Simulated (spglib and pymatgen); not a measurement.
Space group Pnma (No. 62); a = 12.8255 Å, b = 7.4585 Å, c = 6.0236 Å, α = β = γ = 90.00°

```csv
atom,site,symmetry,x,y,z
Mg,4a,-1,0.0000,0.0000,0.0000
Mg,4c,.m.,0.2304,0.2500,0.5037
Ge,4c,.m.,0.4105,0.2500,0.0868
S,4c,.m.,0.0683,0.2500,0.2561
S,8d,1,0.3328,0.0177,0.2504
S,4c,.m.,0.0928,0.7500,0.2237
```

Question: Which lines does a powder of this crystal give with Mo Kα radiation (λ = 0.71073 Å)?

Answer: Simulated powder pattern, Mo Kα, λ = 0.71073 Å (kinematic, ideal powder, no thermal factors, no anomalous dispersion; the 30 strongest lines at most, above 1 %, up to 2θ = 45°):

```tsv
2θ (°)	I/Imax (%)	hkl
6.35	20	(200)
7.47	17	(101)
8.38	100	(210)
8.70	37	(011)
9.29	20	(201)
10.94	29	(020)
11.70	14	(301)
12.66	18	(220)
12.73	12	(400)
12.92	85	(311)
13.26	78	(121)
13.86	17	(410)
14.36	58	(221)
14.43	36	(401)
14.97	41	(112)
16.60	18	(302)
17.32	14	(501)
18.58	50	(222)
18.63	17	(402)
19.43	13	(412)
19.92	30	(322)+(610)
20.22	27	(331)
21.60	15	(132)
21.68	18	(512)
21.97	47	(040)
22.09	85	(620)
24.07	69	(223)
24.11	31	(403)
32.84	23	(443)
38.62	14	(660)+(851)
```

The structure is the DFT-relaxed one (GGA, GGA+U or r2SCAN) of Materials Project entry mp-17441. Analysis: spglib and pymatgen, 0.01 Å.
